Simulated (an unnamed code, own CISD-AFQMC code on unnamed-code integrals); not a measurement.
HClSi, SMILES `[SiH]Cl` (lower singlet) (charge 0, multiplicity 1). This singlet lies 1.47 eV below the relaxed triplet at the level composite: frozen-core CCSD(T) with HF/cc-pV5Z and the correlation energy extrapolated as X^-3 from cc-pVQZ and cc-pV5Z, plus phaseless AFQMC minus CCSD(T) in cc-pVTZ // PBE0-D3(BJ)/def2-TZVP (unnamed code).

Cartesian coordinates (Å):
```xyz
3

Si    -0.3076     0.7661     0.0000
Cl     1.4887    -0.2771     0.0000
H     -1.1811    -0.4890     0.0000
```
Charge 0, spin multiplicity 1.

Frozen-core energies in cc-pVDZ from the unnamed code at a geometry from PBE0-D3(BJ)/def2-TZVP; the HF reference has <S^2> = 0.00 (restricted, and unstable towards unrestricted orbitals) and the T1 diagnostic is 0.014.

| level | energy (Ha) |
|---|---|
| HF | -749.01094 |
| MP2 | -749.22597 |
| CCSD | -749.25744 |

**Question.** Estimate the energies of CCSD(T), CCSDT, CCSDT(Q), phaseless AFQMC, CISD trial (own CISD-AFQMC code on the unnamed code integrals; ±0.22 mHa) and CCSDTQ, and give each level's difference from CCSDTQ.

**Answer.** 
| level | energy (Ha) | difference from CCSDTQ (mHa) |
|---|---|---|
| MP2 | -749.22597 | 38.79 |
| CCSD | -749.25744 | 7.32 |
| CCSD(T) | -749.26346 | 1.30 |
| CCSDT | -749.26424 | 0.51 |
| CCSDT(Q) | -749.26476 | -0.01 |
| phaseless AFQMC, CISD trial (own CISD-AFQMC code on the unnamed code integrals; ±0.22 mHa) | -749.26457 | 0.19 |
| CCSDTQ | -749.26476 | 0.00 |
